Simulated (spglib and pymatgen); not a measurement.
**RbBaPO4 in Pnma**

Space group Pnma (No. 62); a = 7.950 Å, b = 5.806 Å, c = 10.262 Å, α = β = γ = 90.00°

```json
[
 {"atom": "Rb", "site": "4c", "symmetry": ".m.", "x": "0.3437", "y": "0.2500", "z": "0.0843"},
 {"atom": "Ba", "site": "4c", "symmetry": ".m.", "x": "0.0008", "y": "0.2500", "z": "0.8083"},
 {"atom": "P", "site": "4c", "symmetry": ".m.", "x": "0.2703", "y": "0.2500", "z": "0.4142"},
 {"atom": "O", "site": "8d", "symmetry": "1", "x": "0.2090", "y": "0.0289", "z": "0.3415"},
 {"atom": "O", "site": "4c", "symmetry": ".m.", "x": "0.4667", "y": "0.2500", "z": "0.4185"},
 {"atom": "O", "site": "4c", "symmetry": ".m.", "x": "0.1997", "y": "0.2500", "z": "0.5569"}
]
```

Question: Expand the sites to the full conventional cell.

Answer: 28 atoms, in fractional coordinates:

| atom | x | y | z |
|---|---|---|---|
| Rb | 0.1563 | 0.7500 | 0.5843 |
| Rb | 0.3437 | 0.2500 | 0.0843 |
| Rb | 0.6563 | 0.7500 | 0.9157 |
| Rb | 0.8437 | 0.2500 | 0.4157 |
| Ba | 0.0008 | 0.2500 | 0.8083 |
| Ba | 0.4992 | 0.7500 | 0.3083 |
| Ba | 0.5008 | 0.2500 | 0.6917 |
| Ba | 0.9992 | 0.7500 | 0.1917 |
| P | 0.2297 | 0.7500 | 0.9142 |
| P | 0.2703 | 0.2500 | 0.4142 |
| P | 0.7297 | 0.7500 | 0.5858 |
| P | 0.7703 | 0.2500 | 0.0858 |
| O | 0.2090 | 0.0289 | 0.3415 |
| O | 0.2090 | 0.4711 | 0.3415 |
| O | 0.2910 | 0.5289 | 0.8415 |
| O | 0.2910 | 0.9711 | 0.8415 |
| O | 0.7090 | 0.0289 | 0.1585 |
| O | 0.7090 | 0.4711 | 0.1585 |
| O | 0.7910 | 0.5289 | 0.6585 |
| O | 0.7910 | 0.9711 | 0.6585 |
| O | 0.0333 | 0.7500 | 0.9185 |
| O | 0.4667 | 0.2500 | 0.4185 |
| O | 0.5333 | 0.7500 | 0.5815 |
| O | 0.9667 | 0.2500 | 0.0815 |
| O | 0.1997 | 0.2500 | 0.5569 |
| O | 0.3003 | 0.7500 | 0.0569 |
| O | 0.6997 | 0.2500 | 0.9431 |
| O | 0.8003 | 0.7500 | 0.4431 |

The structure is the DFT-relaxed one (GGA, GGA+U or r2SCAN) of Materials Project entry mp-17832. Worked out with spglib and pymatgen to 0.01 Å.
